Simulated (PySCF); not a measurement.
Br4Ge, charge -1, doublet, at a GFN2-xTB geometry (a state made from the parent by changing its charge; the spin is typed, not shown lowest) (in this run its highest filled SCF level lies above zero, so its values depend strongly on the basis, on diffuse functions most of all). Base run: DF-R2SCAN/STO-3G (PySCF).

Here is a job for PySCF.
```python
from pyscf import gto, scf, dft

mol = gto.M(
    atom='''
Br    2.119597   -1.334254    1.190264
Ge    0.242614    0.095670   -0.057069
Br   -1.086871   -1.653278   -1.237268
Br   -1.304504    0.710286    1.799781
Br    0.049960    2.189776   -1.700599
''',
    basis='sto-3g',
    charge=-1,
    spin=1,
    verbose=3,
)

mf = dft.UKS(mol)
mf.xc = 'r2scan'
mf = mf.density_fit(auxbasis='def2-universal-jkfit')
mf.kernel()
mf.analyze()
```

Variants of this job, named by their change:

```
change               basis functions        E (Eh)  HOMO (eV)  core-seconds (rough)
-------------------  ---------------  ------------  ---------  --------------------
base                              90  -12237.58894       2.86                    20
basis = pcseg-0                  110  -12358.77195      -1.67                    40
basis = pcseg-1                  135  -12372.38453      -1.80                    40
basis = 6-31G                    135  -12371.89007      -2.06                    40
basis = pc-1                     135  -12373.36075      -1.85                    50
basis = aug-pcseg-1              180  -12372.40113      -2.14                    70
basis = aug-cc-pVDZ              180  -12373.68983      -2.10                    70
basis = pcseg-2                  215  -12374.01407      -1.97                   100
basis = cc-pVTZ                  215  -12374.04147      -1.94                   100
basis = pc-2                     215  -12374.04311      -1.97                    90
basis = 6-311G**                 220  -12373.62622      -1.98                    50
basis = def2-TZVPP               240  -12373.81998      -1.94                   100
basis = def2-TZVP                240  -12373.81998      -1.94                    90
```

Totals compare only among sets that treat the same electrons; sets with core potentials leave the core out.

Open shells are given as the SCF converged; they aren't shown to be the lowest states, and a large step between rows can be another state.
